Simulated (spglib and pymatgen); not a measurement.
CePdPt₄: one structure

CePdPt4: hexagonal, a = 5.3739 Å, b = 5.3739 Å, c = 4.4499 Å, α = 90.00°, β = 90.00°, γ = 120.00°.

Task: Give the spacings of the planes (2 -1 0) and (-1 3 0) and the angle between them.

Result: d(2 -1 0) = 2.687 Å, d(-1 3 0) = 1.759 Å, angle between normals 109.1°; both lie in the zone [001].

Task: Compute d for (0 -1 1) and (-2 -1 3) and their interplanar angle.

Result: d(0 -1 1) = 3.216 Å, d(-2 -1 3) = 1.134 Å, angle between normals 27.2°; both lie in the zone [-1 -1 -1].

Task: Give the spacings of the planes (322) and (-2 3 2) and the angle between them.

Result: d(322) = 0.963 Å, d(-2 3 2) = 1.380 Å, angle between normals 65.1°; both lie in the zone [-2 -10 13].

Coordinates from mp-1226749 of the Materials Project (computed, not measured). Analysis: spglib and pymatgen, 0.01 Å.
